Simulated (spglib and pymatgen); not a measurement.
**Ti4Ga3Ni2 structure problem**

Data:

```yaml
crystal:
  lattice:
    - [7.32528, 0.00000, 0.00000]
    - [-3.66264, 6.34388, 0.00000]
    - [0.00000, 0.00000, 2.82085]
  atoms:
    - { symbol: Ti, position: [0.36688, 0.00000, 0.00000] }
    - { symbol: Ti, position: [0.63312, 0.63312, 0.00000] }
    - { symbol: Ti, position: [0.00000, 0.36688, 0.00000] }
    - { symbol: Ti, position: [0.00000, 0.00000, 0.00000] }
    - { symbol: Ga, position: [0.31369, 0.31369, 0.50000] }
    - { symbol: Ga, position: [0.00000, 0.68631, 0.50000] }
    - { symbol: Ga, position: [0.68631, 0.00000, 0.50000] }
    - { symbol: Ni, position: [0.33333, 0.66667, 0.50000] }
    - { symbol: Ni, position: [0.66667, 0.33333, 0.50000] }
```

**Question.** Reduce this cell to its standard setting and name the space group.

**Answer.** Hexagonal, point group -6m2, Pearson symbol hP9; the primitive cell holds 9 atoms. Sites, in one of the equivalent choices of origin:

Space group P-62m (No. 189); a = 7.3253 Å, b = 7.3253 Å, c = 2.8209 Å, α = 90.00°, β = 90.00°, γ = 120.00°

```tsv
atom	site	symmetry	x	y	z
Ti	3f	m2m	0.0000	0.3669	0.0000
Ti	1a	-62m	0.0000	0.0000	0.0000
Ga	3g	m2m	0.3137	0.3137	0.5000
Ni	2d	-6..	0.3333	0.6667	0.5000
```

The structure is the DFT-relaxed one (GGA, GGA+U or r2SCAN) of Materials Project entry mp-30705. (spglib and pymatgen; tolerance 0.01 Å.)
